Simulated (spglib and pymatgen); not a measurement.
The cell below is in an arbitrary setting: basis, origin, orientation and order of atoms are not standard.

```cif
data_Ir6Rh2
_chemical_formula_sum 'Ir6 Rh2'
_space_group_name_H-M_alt 'P 1'
_space_group_IT_number 1
_cell_length_a 5.43106
_cell_length_b 5.43107
_cell_length_c 5.43106
_cell_angle_alpha 60.000
_cell_angle_beta 90.000
_cell_angle_gamma 60.000
loop_
_space_group_symop_operation_xyz
  'x, y, z'
loop_
_atom_site_label
_atom_site_type_symbol
_atom_site_fract_x
_atom_site_fract_y
_atom_site_fract_z
_atom_site_occupancy
Ir1 Ir 0.17295 0.86205 0.11552 1
Ir2 Ir 0.17295 0.36205 0.11552 1
Ir3 Ir 0.67295 0.36205 0.11552 1
Ir4 Ir 0.17295 0.36205 0.61552 1
Ir5 Ir 0.67295 0.86205 0.61552 1
Ir6 Ir 0.67295 0.36205 0.61552 1
Rh1 Rh 0.17295 0.86205 0.61552 1
Rh2 Rh 0.67295 0.86205 0.11552 1
```

Problem. What is the symmetry of this crystal? Give space group, standard cell and sites.

Solution. Cubic, point group m-3m, Pearson symbol cP4, Cu3Au type structure; the primitive cell holds 4 atoms. Sites, in one of the equivalent choices of origin:

Space group Pm-3m (No. 221); a = b = c = 3.8403 Å, α = β = γ = 90.00°

```
atom  site  symmetry       x       y       z
----  ----  --------  ------  ------  ------
Ir      3c    4/mm.m  0.0000  0.5000  0.5000
Rh      1a      m-3m  0.0000  0.0000  0.0000
```

The structure is the DFT-relaxed one (GGA, GGA+U or r2SCAN) of Materials Project entry mp-1184771. Analysis: spglib and pymatgen, 0.01 Å.
